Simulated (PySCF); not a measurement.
Gas-phase reaction: 3 CH3Cl ⇌ 3 HCl + C3H6 (cyclic)

Method: PySCF energies plus ideal-gas RRHO corrections (1 bar). Table values come from the NASA 1993 polynomials. † marks an energy on the PBE0/def2-TZVP geometry and frequencies; other levels use their own. MP2 freezes the core. 6-31G* has spherical d functions here. All species are closed-shell singlets. B3LYP is the form with VWN-RPA correlation. MP2 isn't extrapolated to the basis-set limit.

Levels: a) PBE/def2-SVP; b) B3LYP/6-31G*; c) MP2/def2-SVP†; d) BLYP/def2-TZVP†.

Task: Order the levels by the distance of their ΔH°(298 K) from the table for this reaction, closest first.

Result: a (-0 kJ), d (+16 kJ), c (-36 kJ), b (+65 kJ)

The table gives 22 kJ. The order holds for this reaction alone, and for the 1993 entries, some of which have been revised since.
